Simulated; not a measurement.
Input (r2SCAN0/def2-TZVPD):

Input for the program:
```yaml
crystal:
  periodic: [false, false, false]
  atoms:
    - {symbol: C, position_ang: [-0.43925231, 0.08121177, 0.15999257]}
    - {symbol: C, position_ang: [0.75576446, -0.13973056, -0.27527846]}
    - {symbol: H, position_ang: [-0.61641144, 0.83013740, 0.92817377]}
    - {symbol: H, position_ang: [-1.28266149, -0.47902467, -0.23645844]}
basis:
  gaussian:
    orbitals: def2-TZVPD
hamiltonian:
  xc: {name: r2SCAN0}
output: {forces: true}
```

End of the output:

```
integrals: 0.01 GiB planned
450 factors; their error is unknown
mean field: 0.20 GiB planned
mean field evaluation 1: about -2098.1881 eV, gradient 3.8e1 eV
mean field evaluation 2: about -2098.4248 eV, gradient 3.5e1 eV
mean field evaluation 4: about -2101.4076 eV, gradient 1.5e0 eV
mean field evaluation 8: about -2101.4136 eV, gradient 3.2e-1 eV
mean field evaluation 16: about -2101.4137 eV, gradient 1.5e-5 eV
mean field -2101.41372683 eV, -77.2255300718 hartree, gradient 1.5e-5 eV, S^2 0.000000; 0 other end points of the search recorded, 0 dependent functions left out
the calculation of the forces begins
reference -2101.41373423 eV, -77.2255303435 hartree; 7, 7 occupied and 85, 85 virtual orbitals, 450 factors
Total energy: -2101.41373423 eV, -77.2255303435 hartree
Atom 0 at    -0.439252     0.081212     0.159993 Å, force     0.139842    -0.025855    -0.050936 eV/Å
Atom 1 at     0.755764    -0.139731    -0.275278 Å, force    -0.315023     0.058243     0.114743 eV/Å
Atom 2 at    -0.616411     0.830137     0.928174 Å, force     0.053193    -0.083784    -0.092032 eV/Å
Atom 3 at    -1.282661    -0.479025    -0.236458 Å, force     0.121988     0.051396     0.028224 eV/Å
Dipole moment:    -0.486660     0.089977     0.177260 e Å
```
